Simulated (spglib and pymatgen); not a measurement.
**HoAsSe in Pnma**

Space group Pnma (No. 62); a = 17.401 Å, b = 3.879 Å, c = 3.928 Å, α = 90.00°, β = 90.00°, γ = 90.00°

```json
[
 {"atom": "Ho", "site": "4c", "symmetry": ".m.", "x": "0.3601", "y": "0.2500", "z": "0.2689"},
 {"atom": "As", "site": "4c", "symmetry": ".m.", "x": "0.0021", "y": "0.7500", "z": "0.2909"},
 {"atom": "Se", "site": "4c", "symmetry": ".m.", "x": "0.1875", "y": "0.2500", "z": "0.2661"}
]
```

Problem. Expand the sites to the full conventional cell.

Solution. 12 atoms, in fractional coordinates:

```csv
atom,x,y,z
Ho,0.1399,0.7500,0.7689
Ho,0.3601,0.2500,0.2689
Ho,0.6399,0.7500,0.7311
Ho,0.8601,0.2500,0.2311
As,0.0021,0.7500,0.2909
As,0.4979,0.2500,0.7909
As,0.5021,0.7500,0.2091
As,0.9979,0.2500,0.7091
Se,0.1875,0.2500,0.2661
Se,0.3125,0.7500,0.7661
Se,0.6875,0.2500,0.2339
Se,0.8125,0.7500,0.7339
```

The structure is the DFT-relaxed one (GGA, GGA+U or r2SCAN) of Materials Project entry mp-1212091. Worked out with spglib and pymatgen to 0.01 Å.
